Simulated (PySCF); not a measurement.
Gas-phase reaction: 2 GeHCl + Cl₂ → GeCl₂ + GeH₂Cl₂

Computed with PySCF and rigid-rotor harmonic-oscillator thermochemistry at 1 bar. † marks an energy on the PBE0/def2-TZVP geometry and frequencies; other levels use their own. CCSD(T) freezes the core. 6-31G* has spherical d functions here. All species are closed-shell singlets. B3LYP is the form with VWN-RPA correlation. Ge: all electrons, no relativistic terms. GeHCl: computed as isolated molecules; such fragments, hydroxides, amides, oligomers or adducts are transient or little studied in the gas. CCSD(T) isn't extrapolated to the basis-set limit.

| level | ΔH°(298 K), kJ |
|---|---|
| B3LYP/6-31G* | -460 |
| BLYP/def2-TZVP† | -426 |
| CCSD(T)/def2-SVP† | ___ |
| CCSD(T)/def2-TZVPP† | ___ |
| HF/6-31G* | ___ |
| PBE/def2-TZVP† | -461 |
| PBE0/def2-TZVP | -485 |

Question: Some entries are withheld; supply them.

Answer: 
- CCSD(T)/def2-SVP†, ΔH°(298 K), kJ: -493
- CCSD(T)/def2-TZVPP†, ΔH°(298 K), kJ: -494
- HF/6-31G*, ΔH°(298 K), kJ: -489
